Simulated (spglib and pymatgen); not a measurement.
# SrHfN2 structure problem

Input:

```cif
data_Hf2N4Sr2
_chemical_formula_sum 'Sr2 Hf2 N4'
_space_group_name_H-M_alt 'P 1'
_space_group_IT_number 1
_cell_length_a 4.02121
_cell_length_b 4.02121
_cell_length_c 8.22139
_cell_angle_alpha 90.000
_cell_angle_beta 90.000
_cell_angle_gamma 90.000
loop_
_space_group_symop_operation_xyz
  'x, y, z'
loop_
_atom_site_label
_atom_site_type_symbol
_atom_site_fract_x
_atom_site_fract_y
_atom_site_fract_z
_atom_site_occupancy
Sr1 Sr 0.00000 0.50000 0.14301 1
Sr2 Sr 0.50000 0.00000 0.85699 1
Hf1 Hf 0.00000 0.50000 0.59238 1
Hf2 Hf 0.50000 0.00000 0.40762 1
N1 N 0.00000 0.00000 0.50000 1
N2 N 0.50000 0.50000 0.50000 1
N3 N 0.00000 0.50000 0.83428 1
N4 N 0.50000 0.00000 0.16572 1
```

Question: Determine the space group and list the independent atoms.

Answer: Tetragonal, point group 4/mmm, Pearson symbol tP8; the primitive cell holds 8 atoms. Sites, in one of the equivalent choices of origin:

Space group P4/nmm, origin choice 1 (No. 129); a = 4.021 Å, b = 4.021 Å, c = 8.221 Å, α = 90.00°, β = 90.00°, γ = 90.00°

| atom | site | symmetry | x | y | z |
|---|---|---|---|---|---|
| Sr | 2c | 4mm | 0.0000 | 0.5000 | 0.1430 |
| Hf | 2c | 4mm | 0.5000 | 0.0000 | 0.4076 |
| N | 2b | -4m2 | 0.5000 | 0.5000 | 0.5000 |
| N | 2c | 4mm | 0.5000 | 0.0000 | 0.1657 |

The structure is the DFT-relaxed one (GGA, GGA+U or r2SCAN) of Materials Project entry mp-1029396. Worked out with spglib and pymatgen to 0.01 Å.
